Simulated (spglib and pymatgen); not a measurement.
Film: BaYFeCuO5, P4mm (No. 99), a = b = 3.8995 Å, c = 7.9452 Å, α = β = γ = 90.00°.

Substrate: Pt, Fm-3m (No. 225), a = b = c = 3.9432 Å, α = β = γ = 90.00°; face (110).

Problem. Find a small coincidence cell for low-index faces of BaYFeCuO5 on Pt (110), and its misfit.

Solution. One answer among several that fit: lattice matching after Zur and McGill, cells up to 250 Å², about 3 % in length and 1 % in angle, strain as put on the film; geometry alone, chemistry at the interface ignored.

```
film face  film meshes  substrate meshes  area (Å²)  side 1 (Å)  side 2 (Å)  angle (°)  strain 1 (%)  strain 2 (%)
---------  -----------  ----------------  ---------  ----------  ----------  ---------  ------------  ------------
(001)                5                 7       77.0        3.94       19.52       90.0          +1.1          +0.1
(100)                5                14      153.9        3.94       39.04       90.0          +1.1          -1.7
(110)                1                 4       44.0        5.58        7.89       90.0          +1.1          -0.7
(101)                4                13      142.9        3.94       36.25       90.0          +1.1          +2.4
```

Pt: The structure is the DFT-relaxed one (GGA, GGA+U or r2SCAN) of Materials Project entry mp-126.

The structure is the DFT-relaxed one (GGA, GGA+U or r2SCAN) of Materials Project entry mp-505589. (spglib and pymatgen; tolerance 0.01 Å.)
